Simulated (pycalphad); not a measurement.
**Effect of Cu content in Al-Cu-Cr**

Computed with pycalphad from the COST 507 light-alloy database (1999), at 1 atm. These are 1990s assessments: newer ones move some temperatures and phases. The system is extrapolated from its subsystems; higher-order compounds may be missing. Phase fractions are per mole of atoms.

| alloy | liquidus (K) | first solid | solidus (K) | phases at 650 K |
|---|---|---|---|---|
| Al-0.2Cu-0.72Cr (at.%) | 1026 | AL13CR2 | 922 | fcc 0.95, AL13CR2 0.05 |
| Al-0.4Cu-0.72Cr (at.%) | 1027 | AL13CR2 | 909 | fcc 0.95, AL13CR2 0.05 |
| Al-0.8Cu-0.72Cr (at.%) | 1028 | AL13CR2 | 885 | fcc 0.94, AL13CR2 0.05, ALCU_THETA 0.01 |
| Al-1.2Cu-0.72Cr (at.%) | ___ | AL13CR2 | ___ | ___ |

Task: Some entries are withheld; supply them.

Result: 
- Al-1.2Cu-0.72Cr (at.%), liquidus (K): 1029
- Al-1.2Cu-0.72Cr (at.%), solidus (K): 864
- Al-1.2Cu-0.72Cr (at.%), phases at 650 K: fcc 0.92, AL13CR2 0.05, ALCU_THETA 0.02

Database names, with the compositions (at.%) that they take in these runs: AL13CR2: Al 87 Cr 13; ALCU_THETA: Al 67 Cu 32.
